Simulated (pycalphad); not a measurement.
Computed with pycalphad from the COST 507 light-alloy database (1999), at 1 atm. The data set is of 1999 and partly superseded.

Problem. How does the equilibrium phase assembly of Al-0.21Sn-8.05Zn (at.%) change on cooling from 1100 K to 380 K?

Solution. 
```tsv
T (K)	phases above	phases below
902.3	liquid	fcc + liquid
502.5	fcc + liquid	fcc + hcp (Zn) + liquid
470.6	fcc + hcp (Zn) + liquid	bct (Sn) + fcc + hcp (Zn)
```
Changes were sought between steps of 40 K, so a narrower field can be missed.
